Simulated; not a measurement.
## Cost against accuracy: kpoints.mp_grid.grid for K₂LiAlF₆ (Fm-3m, 10 atoms in the cell)

Cell: a = 5.6240 Å, b = 5.6240 Å, c = 5.6240 Å, α = 60.00°, β = 60.00°, γ = 60.00°.

Method: PBEsol, default PAW files made with PBE (plane waves).

Base settings: basis.ecutwfc = 30.9 Ry; kpoints.mp_grid.grid = 5 5 5; hamiltonian.xc = pbesol; hamiltonian.pseudopotentials = {kind: paw} (the program's default PAW files); scf.occupations.method = cold; scf.occupations.width = 0.0073 Ry.

Misses are taken against the tightest run, 18 18 18, which need not be fully converged itself. The energy is the free energy per atom.

The count of work is k-points × plane waves × bands × iterations; it is no time, and leaves out set-up, grids and terms that scale otherwise. 

The starting cell was generated: these elements placed on a structure prototype, without a prior relaxation; it need not be a known phase or ordering of this composition. In the base run, with a pressure of about -8 GPa the cell is away from its equilibrium volume at this level. In the base run, forces exceed 1 eV/Å. The program's pressure includes its estimate of the finite-basis (Pulay) stress.

The runs (kpoints.mp_grid.grid): 1 1 1 | 2 2 2 | 3 3 3 | 4 4 4 | 5 5 5 | 6 6 6 | 7 7 7 | 8 8 8 | 10 10 10 | 11 11 11 | 14 14 14 | 18 18 18.

Question: Which is the coarsest setting among those run that, with all tighter ones, holds the energy within 20 meV/atom of the reference, and what does it save?

Answer: 2 2 2, off by 2.4 meV/atom; it needs 0.015 of the reference's count of work.

Question: Which is the coarsest setting among those run that, with all tighter ones, holds the energy within 2 meV/atom of the reference, and what does it save?

Answer: 3 3 3, off by 0.17 meV/atom; it needs 0.021 of the reference's count of work.

Question: What does the step from 2 2 2 to 5 5 5 buy?

Answer: It takes the miss in the energy from 2.4 to 0.00 meV/atom, for 3.3 times the count of work.

| kpoints.mp_grid.grid | energy less reference (meV/atom) | pressure less reference (GPa) | largest difference in the force on any atom (eV/Å) | count of work / reference |
|---|---|---|---|---|
| 1 1 1 | 371.79 | 9.25 | 0.343 | 0.0060 |
| 2 2 2 | 2.36 | 0.10 | 0.006 | 0.015 |
| 3 3 3 | 0.17 | 0.00 | 0.000 | 0.021 |
| 4 4 4 | -0.05 | 0.00 | 0.000 | 0.041 |
| 5 5 5 | 0.00 | 0.00 | 0.000 | 0.051 |
| 6 6 6 | -0.01 | 0.00 | 0.000 | 0.082 |
| 7 7 7 | 0.03 | 0.00 | 0.000 | 0.10 |
| 8 8 8 | -0.01 | 0.00 | 0.000 | 0.15 |
| 10 10 10 | 0.02 | 0.00 | 0.000 | 0.24 |
| 11 11 11 | 0.01 | 0.00 | 0.000 | 0.29 |
| 14 14 14 | 0.01 | 0.00 | 0.000 | 0.53 |
| 18 18 18 | 0.00 | 0.00 | 0.000 | 1.0 |

Keys are those of the program.
